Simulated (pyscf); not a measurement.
Optimised with ωB97X-D3(BJ)/def2-SVP in PySCF. Correlated levels are frozen-core, on RHF or UHF. ΔMP2 is the change of the MP2 total energy from the triple- to the quadruple-zeta basis.

Q: PBE/def2-TZVP puts the barrier of H₂Si=SiH₂ + silane (SiH₄) → H₃Si–SiH₂–SiH₃ (addition across a multiple bond or ene-type step; singlet surface; H–Si broken, Si–Si, H–Si formed) at 12.2 kcal/mol and the reaction energy at -48.7 kcal/mol, from the separated reactants. What do B3LYP-D3(BJ)/def2-TZVP, PBE0-D3(BJ)/def2-TZVP, CCSD(T)/def2-TZVPP + ΔMP2(QZVPP) give on the same structures?

A: B3LYP-D3(BJ): ΔE‡ = 15.9 kcal/mol, ΔE = -49.9 kcal/mol; PBE0-D3(BJ): ΔE‡ = 10.8 kcal/mol, ΔE = -53.7 kcal/mol; CCSD(T): ΔE‡ = 18.2 kcal/mol, ΔE = -49.7 kcal/mol. PBE's barrier lies among them. Its reaction energy lies over all of them, by 1.0 to 4.9 kcal/mol. At the saddle there is also a short Si–Si contact that neither side keeps. This is the saddle that the search found; another between the same sides may lie lower. The CCSD(T) − MP2 part came from the unnamed code, without density fitting, on the same reference.
